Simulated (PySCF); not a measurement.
Gas-phase reaction: 4 CH3SiH2 ⇌ c-Si3H6 + CH4 + (CH3)3SiH

Computed with PySCF (xtb for GFN2) and rigid-rotor harmonic-oscillator thermochemistry at 1 bar. † marks an energy on the PBE0/def2-TZVP geometry and frequencies; other levels use their own. MP2 freezes the core. Open shells (unrestricted): CH3SiH2 (multiplicity 2); the rest are closed-shell singlets. GFN2 has no spin-polarisation term. B3LYP is the form with VWN-RPA correlation. CH3SiH2, c-Si3H6: computed as isolated molecules; such fragments, hydroxides, amides, oligomers or adducts are transient or little studied in the gas. MP2 isn't extrapolated to the basis-set limit.

| level | ΔH°(298 K), kJ |
|---|---|
| B3LYP/def2-TZVP† | ___ |
| GFN2-xTB | -427 |
| HF/def2-TZVP† | -326 |
| MP2/def2-SVP† | -485 |
| PBE/def2-TZVP† | ___ |
| PBE0/def2-SVP† | ___ |
| r2SCAN/def2-TZVP† | ___ |
| ωB97X-V/def2-TZVP† | -543 |

Question: What belongs in the gaps?

Answer: 
- B3LYP/def2-TZVP†, ΔH°(298 K), kJ: -481
- PBE/def2-TZVP†, ΔH°(298 K), kJ: -509
- PBE0/def2-SVP†, ΔH°(298 K), kJ: -506
- r2SCAN/def2-TZVP†, ΔH°(298 K), kJ: -490
